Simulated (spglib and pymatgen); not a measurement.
## TaBiO4: one structure

Space group P-1 (No. 2); a = 5.574 Å, b = 7.692 Å, c = 7.771 Å, α = 102.44°, β = 90.04°, γ = 93.36°

```csv
atom,site,symmetry,x,y,z
Ta,2i,1,0.2573,0.1751,0.8077
Ta,2i,1,0.2759,0.1569,0.3065
Bi,2i,1,0.2663,0.6195,0.3825
Bi,2i,1,0.7893,0.3317,0.1129
O,2i,1,0.5783,0.0499,0.2241
O,2i,1,0.5109,0.3937,0.3224
O,2i,1,0.0430,0.3470,0.3596
O,2i,1,0.3462,0.1814,0.5534
O,2i,1,0.1985,0.1712,0.0506
O,2i,1,0.0589,0.3923,0.8268
O,2i,1,0.4579,0.6672,0.1342
O,2i,1,0.0607,0.9539,0.2838
```

### Question
Treat the ions as point charges Ta +5, Bi +3, O -2: what are the Madelung potentials and the lattice sum per formula unit?

### Answer
Ewald energy -271.71 eV per TaBiO4 (-26216 kJ/mol). Potentials: Ta (2i at 0.257, 0.175, 0.808) -51.88 V, Ta (2i at 0.276, 0.157, 0.307) -51.37 V, Bi (2i at 0.266, 0.620, 0.383) -31.41 V, Bi (2i at 0.789, 0.332, 0.113) -30.87 V, O (2i at 0.578, 0.050, 0.224) 27.01 V, O (2i at 0.511, 0.394, 0.322) 20.79 V, O (2i at 0.043, 0.347, 0.360) 22.17 V, O (2i at 0.346, 0.181, 0.553) 25.82 V, O (2i at 0.199, 0.171, 0.051) 26.20 V, O (2i at 0.059, 0.392, 0.827) 21.22 V, O (2i at 0.458, 0.667, 0.134) 22.04 V, O (2i at 0.061, 0.954, 0.284) 26.62 V (zero of potential: the cell average). This is the point-charge term alone, without repulsion, polarisation or covalency.

The structure is the DFT-relaxed one (GGA, GGA+U or r2SCAN) of Materials Project entry mp-560261. Analysis: spglib and pymatgen, 0.01 Å.
